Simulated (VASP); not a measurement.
**KP2Ru2: the relaxed cell at several levels of theory**

Which functional gives which lattice for KP2Ru2? The starting structure is a computed structure from the Materials Project. The first relaxation on each setting starts from this cell expanded by 3 % in volume.

Program: VASP 6.6.1. Level of theory: Kohn-Sham DFT with plane waves and PAW; PBEsol, LDA, PBE, PBEsol + D3(BJ), r2SCAN, r2SCAN + rVV10, rev-vdW-DF2 and PBEsol + D4. Results are calculated unless marked as measured.

## Step 1: The structure

It takes space group I4/mmm (No. 139, tetragonal). The conventional cell has a = 4.023 Å, b = 4.023 Å, c = 12.494 Å, α = 90.00°, β = 90.00°, γ = 90.00°. Ru has 4 P at 2.30 Å and 4 Ru at 2.84 Å and 4 K at 3.72 Å nearest. K has 8 P at 3.49 Å and 8 Ru at 3.72 Å nearest. Nearest to P lie 4 Ru at 2.30 Å and 4 K at 3.49 Å. Farther neighbours are not listed.

Structure file:

```cif
data_structure
_symmetry_space_group_name_H-M 'I4/mmm'
_symmetry_Int_Tables_number 139
_cell_length_a 4.0231
_cell_length_b 4.0231
_cell_length_c 12.4936
_cell_angle_alpha 90.000
_cell_angle_beta 90.000
_cell_angle_gamma 90.000
_cell_volume 202.21
loop_
_atom_site_label
_atom_site_type_symbol
_atom_site_symmetry_multiplicity
_atom_site_Wyckoff_symbol
_atom_site_fract_x
_atom_site_fract_y
_atom_site_fract_z
_atom_site_occupancy
Ru1 Ru 4 d 0.00000 0.50000 0.75000 1
K1 K 2 a 0.00000 0.00000 0.00000 1
P1 P 4 e 0.00000 0.00000 0.66128 1
```

## Step 2: Relaxation with PBEsol

PBEsol restores the gradient expansion of exchange and is tuned for the cells of solids. This run starts from the cell of an earlier relaxation, which isn't shown; the restart sets up the plane waves anew.

Contents of INCAR:

```
SYSTEM = KP2Ru2
PREC = Accurate
ENCUT = 450
EDIFF = 1E-06
NELM = 100
ISMEAR = 1
SIGMA = 0.15
LREAL = .FALSE.
ALGO = Normal
GGA = PS
NBANDS = 29
LASPH = .TRUE.
LORBIT = 11
LWAVE = .FALSE.
LCHARG = .FALSE.
KPAR = 8
IBRION = 2
NSW = 50
ISIF = 3
EDIFFG = -0.006
```

Contents of POSCAR:

```
KP2Ru2
1.0
   -4.0015852848      0.0000000000      0.0000000000
    0.0000000000      4.0015852848      0.0000000000
    2.0007926425     -2.0007926425     -6.0840134023
Ru K P
2 1 2
Direct
    0.2500000000      0.7500000000      0.5000000000
    0.7500000000      0.2500000000      0.5000000000
    0.0000000000      0.0000000000      0.0000000000
    0.3420459497      0.3420459497      0.6840918995
    0.6579540503      0.6579540503      0.3159081005
```

Contents of KPOINTS:

```
Automatic mesh
0
Gamma
8 8 8
0 0 0
```

PAW data sets: Ru_pv, K_sv and P (PBE family, release 64).

Launch:

```sh
$ mpirun -np 8 vasp_std
```

Log:

```text
[banner, memory and clock lines left out]
running    8 mpi-ranks, on    1 nodes
 distrk:  each k-point on    1 cores,    8 groups
 distr:  one band on    1 cores,    1 groups

 POSCAR found type information on POSCAR RuK P
 POSCAR found :  3 types and       5 ions
|                                                                             |
|           W    W    AA    RRRRR   N    N  II  N    N   GGGG   !!!           |
|           W    W   A  A   R    R  NN   N  II  NN   N  G    G  !!!           |
|           W    W  A    A  R    R  N N  N  II  N N  N  G       !!!           |
|           W WW W  AAAAAA  RRRRR   N  N N  II  N  N N  G  GGG   !            |
|           WW  WW  A    A  R   R   N   NN  II  N   NN  G    G                |
|           W    W  A    A  R    R  N    N  II  N    N   GGGG   !!!           |
|                                                                             |
|     For optimal performance we recommend to set                             |
|       NCORE = 2 up to number-of-cores-per-socket                            |
|     NCORE specifies how many cores store one orbital (NPAR=cpu/NCORE).      |
|     This setting can greatly improve the performance of VASP for DFT.       |
|     The default, NCORE=1 might be grossly inefficient on modern             |
|     multi-core architectures or massively parallel machines. Do your        |
|     Unfortunately you need to use the default for GW and RPA                |
|     calculations (for HF NCORE is supported but not extensively tested      |
|     yet).                                                                   |
|                                                                             |

|                                                                             |
|               ----> ADVICE to this user running VASP <----                  |
|                                                                             |
|     You enforced a specific xc type in the INCAR file but a different       |
|     [... a line on the potential file left out ...]
|     I HOPE YOU KNOW WHAT YOU ARE DOING!                                     |
|                                                                             |

 LDA part: xc-table for (Slater+PW92), standard interpolation
 POSCAR, INCAR and KPOINTS ok, starting setup
 FFT: planning ... GRIDC
 FFT: planning ... GRID_SOFT
 FFT: planning ... GRID
 WAVECAR not read
 entering main loop
       N       E                     dE             d eps       ncg     rms          rms(c)
DAV:   1     0.392558465076E+03    0.39256E+03   -0.24098E+04  3718   0.140E+03
DAV:   2    -0.180528042979E+02   -0.41061E+03   -0.39527E+03  3765   0.414E+02
DAV:   3    -0.372564205569E+02   -0.19204E+02   -0.18562E+02  4606   0.828E+01
DAV:   4    -0.377671989846E+02   -0.51078E+00   -0.50896E+00  4868   0.116E+01
DAV:   5    -0.377839280287E+02   -0.16729E-01   -0.16720E-01  4558   0.185E+00    0.248E+01
DAV:   6    -0.365646735884E+02    0.12193E+01   -0.90292E+00  3885   0.203E+01    0.714E+00
DAV:   7    -0.362336549924E+02    0.33102E+00   -0.27475E+00  3829   0.112E+01    0.699E+00
DAV:   8    -0.361045277856E+02    0.12913E+00   -0.43647E-01  4061   0.470E+00    0.148E+00
DAV:   9    -0.361023215696E+02    0.22062E-02   -0.53360E-02  4976   0.119E+00    0.516E-01
DAV:  10    -0.361012393397E+02    0.10822E-02   -0.86150E-03  3983   0.571E-01    0.118E-01
DAV:  11    -0.361012588031E+02   -0.19463E-04   -0.43931E-04  4879   0.127E-01    0.478E-02
DAV:  12    -0.361012964691E+02   -0.37666E-04   -0.56827E-05  4367   0.408E-02    0.166E-02
DAV:  13    -0.361012998813E+02   -0.34123E-05   -0.72505E-06  4072   0.149E-02    0.744E-03
DAV:  14    -0.361013003697E+02   -0.48837E-06   -0.15081E-06  2742   0.625E-03
   1 F= -.36101300E+02 E0= -.36101228E+02  d E =-.361013E+02
 curvature:   0.00 expect dE= 0.000E+00 dE for cont linesearch  0.000E+00
 trial: gam= 0.00000 g(F)=  0.312E-06 g(S)=  0.126E-04 ort = 0.000E+00 (trialstep = 0.100E+01)
 search vector abs. value=  0.129E-04
 reached required accuracy - stopping structural energy minimisation
```

Elapsed: 10 s, on 8 MPI ranks of Intel Xeon 6975P-C (Granite Rapids), shared host; peak memory 2.2 GiB; 74 s of CPU time.

Lines that name or quote the potential files are left out of all logs, and their timing lines are given in words.

Parts of OUTCAR (step 2):

```text
ion  position               nearest neighbor table
   1  0.250  0.750  0.500-   4 2.29   5 2.29   5 2.29   4 2.29   2 2.83   2 2.83   2 2.83   2 2.83

  LATTYP: Found a body centered tetragonal cell.
 ALAT       =     4.0015852848
 C/A-ratio  =     3.0408015670

 Subroutine GETGRP returns: Found 16 space group operations
 (whereof 16 operations were pure point group operations)

The static configuration has the point symmetry D_4h.

 Found     59 irreducible k-points:

   k-points           NKPTS =     59   k-points in BZ     NKDIM =     59   number of bands    NBANDS=     29

   dimension x,y,z NGX =    28 NGY =   28 NGZ =   48
   dimension x,y,z NGXF=    56 NGYF=   56 NGZF=   96

   ENCUT  =  450.0 eV  33.07 Ry    5.75 a.u.   6.92  6.92 11.61*2*pi/ulx,y,z

   NELECT =      47.0000    total number of electrons

 k-points in reciprocal lattice and weights: Automatic mesh
   0.00000000  0.00000000  0.00000000       0.002
   0.12500000  0.00000000  0.00000000       0.016
   0.25000000  0.00000000  0.00000000       0.016
   0.37500000  0.00000000  0.00000000       0.016
   0.50000000  0.00000000  0.00000000       0.008
   0.12500000  0.12500000  0.00000000       0.016
   0.25000000  0.12500000  0.00000000       0.031
   0.37500000  0.12500000  0.00000000       0.031
   0.50000000  0.12500000  0.00000000       0.031
[...]
0.12500000  0.12500000  0.37500000       0.008
   0.00000000  0.00000000  0.50000000       0.002

 average (electrostatic) potential at core
       1 -73.2144       2 -73.2144       3 -31.2179       4 -82.5581       5 -82.5581

 E-fermi :   5.9050

 k-point     1 :       0.0000    0.0000    0.0000
  band No.  band energies     occupation
    ...
     18       2.9407      2.00000
     19       2.9407      2.00000
     20       5.0624      2.00000
     21       5.7316      2.06932
     22       5.9007      1.04816
     23       6.5277     -0.00000
     24       6.5277     -0.00000
     25       7.5453     -0.00000
     26       9.0582      0.00000
     27       9.6490      0.00000
    ...

 k-point     2 :       0.1250    0.0000    0.0000
  band No.  band energies     occupation
    ...
     18       2.8162      2.00000
     19       2.8906      2.00000
     20       4.9596      2.00000
     21       5.4962      2.00080
     22       5.8952      1.11085
     23       6.1248     -0.05835
     24       6.1596     -0.03734
     25       7.7938     -0.00000
     26       8.8122     -0.00000
     27       9.4836      0.00000
    ...

 k-point     3 :       0.2500    0.0000    0.0000
  band No.  band energies     occupation
    ...
     20       4.6652      2.00000
     21       4.8761      2.00000
     22       5.4158      2.00004
     23       5.4184      2.00004
     24       5.9083      0.96249
     25       8.2306     -0.00000
     26       8.2659     -0.00000
     27       9.5752      0.00000
     28       9.6282      0.00000
     29      10.2843      0.00000

  Total       -0.0220780     -0.0220780     -0.0182176      0.0000000     -0.0000000      0.0000000
  in kB       -0.3630922     -0.3630922     -0.2996046      0.0000000     -0.0000000      0.0000000
  external PRESSURE =      -0.3419296 kB  Pullay stress =       0.0000000 kB

  energy-cutoff  :      450.00
  volume of cell :       97.42
      direct lattice vectors                 reciprocal lattice vectors
    -4.001585285  0.000000000  0.000000000    -0.249900959  0.000000000 -0.082182593
     0.000000000  4.001585285  0.000000000     0.000000000  0.249900959 -0.082182593
     2.000792642 -2.000792642 -6.084013402     0.000000000  0.000000000 -0.164365187

 POSITION                                       TOTAL-FORCE (eV/Angst)
 -----------------------------------------------------------------------------------
      0.00000      2.00079     -3.04201         0.000000      0.000000      0.000000
     -2.00079     -0.00000     -3.04201        -0.000000     -0.000000      0.000000
      0.00000      0.00000      0.00000        -0.000000      0.000000      0.000000
      0.00000     -0.00000     -4.16202         0.000000     -0.000000     -0.001797
     -2.00079      2.00079     -1.92199        -0.000000      0.000000      0.001797
 -----------------------------------------------------------------------------------
    total drift:                               -0.000000      0.000000     -0.000000

  FREE ENERGIE OF THE ION-ELECTRON SYSTEM (eV)
  ---------------------------------------------------
  free  energy   TOTEN  =       -36.1013003697 eV

  energy  without entropy=      -36.1010824693  energy(sigma->0) =      -36.10122774

 reached required accuracy - stopping structural energy minimisation

 total charge
# of ion       s       p       d       tot
------------------------------------------
    1        0.350   6.288   6.249  12.887
    2        0.350   6.288   6.249  12.887
    3        1.959   5.564   0.039   7.563
    4        1.035   1.446   0.000   2.481
    5        1.035   1.446   0.000   2.481
--------------------------------------------------
tot          4.729  21.031  12.537  38.297

[... 3 further parts left out ...]
```

CONTCAR:

```
KP2Ru2
   1.00000000000000
    -4.0015852848000000    0.0000000000000000    0.0000000000000000
     0.0000000000000000    4.0015852848000000    0.0000000000000000
     2.0007926425000000   -2.0007926425000000   -6.0840134023000001
  Ru              K               P
     2     1     2
Direct
     0.2500000000000000    0.7500000000000000    0.5000000000000000
     0.7500000000000000    0.2500000000000000    0.5000000000000000
     0.0000000000000000    0.0000000000000000    0.0000000000000000
     0.3420459497000010    0.3420459497000010    0.6840918994999967
     0.6579540502999990    0.6579540502999990    0.3159081005000033
```

This run has no spin polarisation. Its electron count is odd, so without a moment it is a metal by construction. The PAW data sets were made with PBE, which is usual practice but a small mismatch for other functionals. The run keeps the 16 symmetry operations of its start, so it cannot find a distortion of lower symmetry.

With PBEsol the relaxed cell holds 19.484 Å³ an atom, -3.64 % against the starting cell, with a = 4.002 Å and c = 12.168 Å.

## Step 3: Relaxation with LDA

LDA, the lowest rung, knows the local density alone. This run starts from the cell of an earlier relaxation, which isn't shown; the restart sets up the plane waves anew.

INCAR, as its differences from that of step 2:

```diff
@@ -9,3 +9,3 @@
 ALGO = Normal
-GGA = PS
+GGA = CA
 NBANDS = 29
```

Contents of POSCAR:

```
KP2Ru2
1.0
   -3.9777565483      0.0000000000      0.0000000000
    0.0000000000      3.9777565483      0.0000000000
    1.9888782742     -1.9888782742     -5.8863333809
Ru K P
2 1 2
Direct
    0.2500000000      0.7500000000      0.5000000000
    0.7500000000      0.2500000000      0.5000000000
    0.0000000000      0.0000000000      0.0000000000
    0.3448356719      0.3448356719      0.6896713437
    0.6551643281      0.6551643281      0.3103286563
```

KPOINTS is that of step 2.

PAW data sets: Ru_pv, K_sv and P (LDA family, release 64).

Launch:

```sh
$ mpirun -np 8 vasp_std
```

Log:

```text
[banner, memory and clock lines left out]
running    8 mpi-ranks, on    1 nodes
[...]
[... a notice as in an earlier step ...]

 LDA part: xc-table for (Slater(with rela. corr.)+CA(PZ))
 , standard interpolation
 POSCAR, INCAR and KPOINTS ok, starting setup
[...]
entering main loop
       N       E                     dE             d eps       ncg     rms          rms(c)
DAV:   1     0.409165955776E+03    0.40917E+03   -0.24163E+04  3662   0.141E+03
DAV:   2    -0.167170548530E+02   -0.42588E+03   -0.40985E+03  3700   0.435E+02
DAV:   3    -0.388383665525E+02   -0.22121E+02   -0.21496E+02  4648   0.885E+01
DAV:   4    -0.394359209282E+02   -0.59755E+00   -0.59575E+00  4952   0.129E+01
[...]
DAV:  11    -0.378542845948E+02    0.65223E-04   -0.49125E-04  4489   0.148E-01    0.505E-02
DAV:  12    -0.378542869632E+02   -0.23684E-05   -0.29444E-05  4775   0.284E-02    0.212E-02
DAV:  13    -0.378542864566E+02    0.50656E-06   -0.32805E-06  3650   0.997E-03
   1 F= -.37854286E+02 E0= -.37855171E+02  d E =-.378543E+02
[... from here on, the cycles between the ionic steps are left out ...]
   2 F= -.37854307E+02 E0= -.37855217E+02  d E =-.200726E-04
   3 F= -.37854316E+02 E0= -.37855249E+02  d E =-.290504E-04
   4 F= -.37854328E+02 E0= -.37855271E+02  d E =-.126909E-04
   5 F= -.37854338E+02 E0= -.37855301E+02  d E =-.227718E-04
[...]
reached required accuracy - stopping structural energy minimisation
```

Elapsed: 23 s, on 8 MPI ranks; peak memory 2.1 GiB.

OUTCAR, selected parts (step 3):

```text
  Total       -0.0274847     -0.0274847     -0.0125411      0.0000000     -0.0000000      0.0000000
  in kB       -0.4733285     -0.4733285     -0.2159764      0.0000000     -0.0000000      0.0000000
  external PRESSURE =      -0.3875445 kB  Pullay stress =       0.0000000 kB

 POSITION                                       TOTAL-FORCE (eV/Angst)
 -----------------------------------------------------------------------------------
      0.00000      1.98947     -2.93816         0.000000      0.000000     -0.000000
     -1.98947     -0.00000     -2.93816        -0.000000     -0.000000      0.000000
     -0.00000      0.00000     -0.00000        -0.000000     -0.000000      0.000000
     -0.00000      0.00000     -4.05409         0.000000     -0.000000     -0.002079
     -1.98947      1.98947     -1.82224        -0.000000      0.000000      0.002079
 -----------------------------------------------------------------------------------
    total drift:                               -0.000000      0.000000     -0.000000

  FREE ENERGIE OF THE ION-ELECTRON SYSTEM (eV)
  ---------------------------------------------------
  free  energy   TOTEN  =       -37.8543382789 eV

  energy  without entropy=      -37.8572276005  energy(sigma->0) =      -37.85530139

[... 2 parts as in an earlier step ...]

[... 2 further parts left out ...]
[key lines of the parts left out:]
E-fermi :   6.2614
```

With LDA the relaxed cell holds 18.607 Å³ an atom, -7.98 % against the starting cell, with a = 3.979 Å and c = 11.753 Å. That is -4.50 % from PBEsol.

## Step 4: Relaxation with PBE

PBE, the usual starting point, adds the gradient of the density.

INCAR, as its differences from that of step 3:

```diff
@@ -9,3 +9,3 @@
 ALGO = Normal
-GGA = CA
+GGA = PE
 NBANDS = 29
```

Contents of POSCAR:

```
KP2Ru2
1.0
   -4.0629189439      0.0000000000      0.0000000000
    0.0000000000      4.0629189439      0.0000000000
    2.0314594720     -2.0314594720     -6.3086305826
Ru K P
2 1 2
Direct
    0.2500000000      0.7500000000      0.5000000000
    0.7500000000      0.2500000000      0.5000000000
    0.0000000000      0.0000000000      0.0000000000
    0.3387220400      0.3387220400      0.6774440800
    0.6612779600      0.6612779600      0.3225559200
```

KPOINTS is that of step 3.

Potentials, in the order of the species: Ru_pv, K_sv and P (PBE family, release 64).

Launch:

```sh
$ mpirun -np 8 vasp_std
```

Log:

```text
[banner, memory and clock lines left out]
running    8 mpi-ranks, on    1 nodes
[...]
[... a notice as in an earlier step ...]

 LDA part: xc-table for (Slater+PW92), standard interpolation
 POSCAR, INCAR and KPOINTS ok, starting setup
[...]
entering main loop
       N       E                     dE             d eps       ncg     rms          rms(c)
DAV:   1     0.387097273275E+03    0.38710E+03   -0.24021E+04  3782   0.139E+03
DAV:   2    -0.152905186156E+02   -0.40239E+03   -0.38766E+03  3773   0.409E+02
DAV:   3    -0.344823656378E+02   -0.19192E+02   -0.18615E+02  4798   0.823E+01
DAV:   4    -0.349739967943E+02   -0.49163E+00   -0.49005E+00  4715   0.112E+01
[...]
DAV:  13    -0.334545487953E+02   -0.10424E-04   -0.16382E-05  4087   0.209E-02    0.921E-03
DAV:  14    -0.334545505885E+02   -0.17932E-05   -0.41373E-06  3751   0.939E-03    0.318E-03
DAV:  15    -0.334545505495E+02    0.38990E-07   -0.35382E-07  2566   0.372E-03
   1 F= -.33454551E+02 E0= -.33454037E+02  d E =-.334546E+02
[... from here on, the cycles between the ionic steps are left out ...]
   2 F= -.33450523E+02 E0= -.33450145E+02  d E =0.402787E-02
   3 F= -.33458406E+02 E0= -.33457952E+02  d E =-.385575E-02
   4 F= -.33458806E+02 E0= -.33458265E+02  d E =-.399684E-03
   5 F= -.33458899E+02 E0= -.33458259E+02  d E =-.492793E-03
[...]
reached required accuracy - stopping structural energy minimisation
```

The job ended after 33 s (8 MPI ranks; peak memory 2.5 GiB).

Parts of OUTCAR (step 4):

```text
  Total       -0.0014733     -0.0014733      0.0005634      0.0000000      0.0000000     -0.0000000
  in kB       -0.0228691     -0.0228691      0.0087451      0.0000000      0.0000000     -0.0000000
  external PRESSURE =      -0.0123310 kB  Pullay stress =       0.0000000 kB

 POSITION                                       TOTAL-FORCE (eV/Angst)
 -----------------------------------------------------------------------------------
      0.00000      2.02138     -3.15775        -0.000000     -0.000000      0.000000
     -2.02138     -0.00000     -3.15775         0.000000      0.000000      0.000000
     -4.04276      0.00000      0.00000         0.000000      0.000000      0.000000
      0.00000     -0.00000     -4.28147         0.000000     -0.000000     -0.001391
     -2.02138      2.02138     -2.03402        -0.000000      0.000000      0.001391
 -----------------------------------------------------------------------------------
    total drift:                               -0.000000      0.000000     -0.000000

  FREE ENERGIE OF THE ION-ELECTRON SYSTEM (eV)
  ---------------------------------------------------
  free  energy   TOTEN  =       -33.4588990908 eV

  energy  without entropy=      -33.4569785611  energy(sigma->0) =      -33.45825891

[... 2 parts as in an earlier step ...]

[... 2 further parts left out ...]
[key lines of the parts left out:]
E-fermi :   5.5418
```

With PBE the relaxed cell holds 20.644 Å³ an atom, +2.09 % against the starting cell, with a = 4.043 Å and c = 12.631 Å. That is +5.95 % from PBEsol.

[end of part 1 of 2]

[Lines on the potential files, build, host, timing and source positions are cut from VASP's logs without a mark.]

[Logs are printed without paths, hosts, clocks, repeated set-up lines and the standing remarks that a program may print on its own settings, such as how far it seeks lower states.]

[Hosts, paths, dates, database ids (printed as entryN), source tags and the programs' standing remarks are cut or masked in the printed files.]
